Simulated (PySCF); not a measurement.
C₂H₁₁FSi₃, SMILES [C@H]([SiH3])([SiH2]C[SiH3])F. Atoms are numbered in the order given.

```xyz
17

F     -2.0626     1.8909    -0.0029
C     -1.5080     0.6193     0.2724
Si    -2.3660    -0.6380    -0.8719
Si     0.3852     0.7666     0.0923
C      1.2127    -0.8762     0.5092
Si     3.1010    -0.8770     0.4388
H     -1.7471     0.3638     1.3230
H     -2.0274    -0.3352    -2.2903
H     -3.8415    -0.5645    -0.6846
H     -1.8862    -2.0108    -0.5331
H      0.8598     1.8427     1.0086
H      0.6933     1.1607    -1.3117
H      0.8412    -1.6504    -0.1848
H      0.9036    -1.1850     1.5237
H      3.5638    -0.4985    -0.9283
H      3.6521     0.1070     1.4158
H      3.6400    -2.2293     0.7681
```

The structure is a stationary point at B3LYP-D3(BJ)/def2-SVP. The structure was generated by enumeration; whether it is a known compound was not checked. The values are those of a single conformer.

Two levels are set side by side: PBE/pcSseg-1 (PySCF) and PBE0/pcSseg-1 (PySCF). GIAO shifts against CFCl3 (¹⁹F), TMS (²⁹Si), TMS (¹H), TMS (¹³C) at the same level; non-relativistic, no solvent, atoms listed together averaged. Differences are taken from unrounded values.

```tsv
quantity	PBE0	PBE	PBE minus PBE0
δ(¹⁹F) of F1 (ppm)	-299.2	-312.7	-13.6
δ(¹³C) of C2 (ppm)	80.8	85.1	4.3
δ(²⁹Si) of Si3 (ppm)	-68.5	-73.3	-4.8
δ(²⁹Si) of Si4 (ppm)	-34.5	-36.6	-2.2
δ(¹³C) of C5 (ppm)	-12.2	-10.9	1.2
δ(²⁹Si) of Si6 (ppm)	-67.2	-71.0	-3.8
δ(¹H) of H7 (ppm)	5.16	5.40	0.23
δ(¹H) of H13, H14 (ppm)	-0.07	0.02	0.10
```

Rough cost on one machine, each run with all the roots and properties that it gave: PBE0 against PBE within a factor of 2.
